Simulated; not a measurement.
Input for the program: R-PBE/def2-TZVPP on C2H2 (SMILES [C]=C), atoms moved off the minimum.

Input for the program:
```yaml
crystal:
  periodic: [false, false, false]
  atoms:
    - {symbol: C, position_ang: [-0.43600348, 0.00410486, 0.34431195]}
    - {symbol: C, position_ang: [0.87671036, -0.10439506, -0.32205326]}
    - {symbol: H, position_ang: [-0.58292194, 0.69231006, 1.01089387]}
    - {symbol: H, position_ang: [-1.23567277, -0.42622785, -0.21969372]}
basis:
  gaussian:
    orbitals: def2-TZVPP
hamiltonian:
  xc: {name: PBE}
scf: {lower_state_search: off}
output: {forces: true}
```

Task: Predict the final total energy.

Result: -77.1405 hartree.
